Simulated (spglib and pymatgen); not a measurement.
Simulated powder pattern, Cu Kα, λ = 1.54184 Å (kinematic, ideal powder, no thermal factors, no anomalous dispersion; the 14 strongest lines at most, above 1 %, up to 2θ = 90°):

```json
[
 {"2θ (°)": "9.70", "I/Imax (%)": "100"},
 {"2θ (°)": "16.58", "I/Imax (%)": "14"},
 {"2θ (°)": "18.79", "I/Imax (%)": "12"},
 {"2θ (°)": "23.84", "I/Imax (%)": "25"},
 {"2θ (°)": "25.01", "I/Imax (%)": "33"},
 {"2θ (°)": "27.02", "I/Imax (%)": "26"},
 {"2θ (°)": "28.77", "I/Imax (%)": "12"},
 {"2θ (°)": "29.61", "I/Imax (%)": "11"},
 {"2θ (°)": "33.11", "I/Imax (%)": "16"},
 {"2θ (°)": "33.16", "I/Imax (%)": "10"},
 {"2θ (°)": "33.43", "I/Imax (%)": "23"},
 {"2θ (°)": "33.52", "I/Imax (%)": "16"},
 {"2θ (°)": "37.30", "I/Imax (%)": "9.9"},
 {"2θ (°)": "55.70", "I/Imax (%)": "9.6"}
]
```

Problem. Which structure gives this pattern?
(A) Na2CuAsCO7, P2₁/m (No. 11), a = 5.2911 Å, b = 6.6543 Å, c = 9.1986 Å, α = γ = 90.00°, β = 90.66°
(B) Na3FeAsCO7, P2₁/m (No. 11), a = 5.1480 Å, b = 6.6793 Å, c = 9.1370 Å, α = γ = 90.00°, β = 90.66°
(C) Na2CoAsCO7, P2₁/m (No. 11), a = 5.3672 Å, b = 6.6009 Å, c = 9.1290 Å, α = γ = 90.00°, β = 92.81°
(D) Na2MnAsCO7, P2₁/m (No. 11), a = 5.3925 Å, b = 6.7949 Å, c = 9.1408 Å, α = γ = 90.00°, β = 92.19°

Solution. C, Na2CoAsCO7, P2₁/m (No. 11), a = 5.3672 Å, b = 6.6009 Å, c = 9.1290 Å, α = γ = 90.00°, β = 92.81°

Other candidates: Na2MnAsCO7, DFT-relaxed, Materials Project mp-773119; Na2CuAsCO7, DFT-relaxed, Materials Project mp-771032; Na3FeAsCO7, DFT-relaxed, Materials Project mp-771144.

Structure: Materials Project mp-772664, relaxed with DFT. Worked out with spglib and pymatgen to 0.01 Å.
